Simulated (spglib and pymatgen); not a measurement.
## Pr3(Al2Si3)2 structure problem

A powder of Pr₃(Al₂Si₃)₂ is trigonal.

Simulated powder pattern, Cu Kα, λ = 1.54184 Å (kinematic, ideal powder, no thermal factors, no anomalous dispersion; the 18 strongest lines at most, above 1 %, up to 2θ = 90°):

```tsv
2θ (°)	I/Imax (%)
4.85	20
9.71	26
14.59	17
24.59	39
26.50	38
28.71	81
31.58	13
34.95	100
39.59	15
43.30	56
47.16	18
52.78	15
56.57	11
56.80	24
60.10	25
70.57	12
72.32	11
74.02	22
```

**Question.** Index the lines and give the lattice centring and cell parameters.

**Answer.** Centring P, a = 4.1796 Å, b = 4.1796 Å, c = 18.2134 Å, α = 90.00°, β = 90.00°, γ = 120.00°. Lines: 4.85° (0001), 9.71° (0002), 14.59° (0003), 24.59° (1 0 -1 0), 26.50° (0 1 -1 2)+(1 0 -1 2), 28.71° (0 1 -1 3)+(1 0 -1 3), 31.58° (0 1 -1 4)+(1 0 -1 4), 34.95° (0 1 -1 5)+(1 0 -1 5), 39.59° (0008), 43.30° (1 1 -2 0), 47.16° (1 0 -1 8)+(0 1 -1 8), 52.78° (2 0 -2 3)+(0 2 -2 3), 56.57° (0 1 -1 10)+(1 0 -1 10), 56.80° (2 0 -2 5)+(0 2 -2 5), 60.10° (1 1 -2 8), 70.57° (1 2 -3 3)+(2 1 -3 3), 72.32° (0 1 -1 13)+(1 0 -1 13), 74.02° (1 2 -3 5)+(2 1 -3 5). The structure behind the pattern has space group P-3m1 (No. 164); the lines alone need not fix it.

The structure is the DFT-relaxed one (GGA, GGA+U or r2SCAN) of Materials Project entry mp-571302. Worked out with spglib and pymatgen to 0.01 Å.
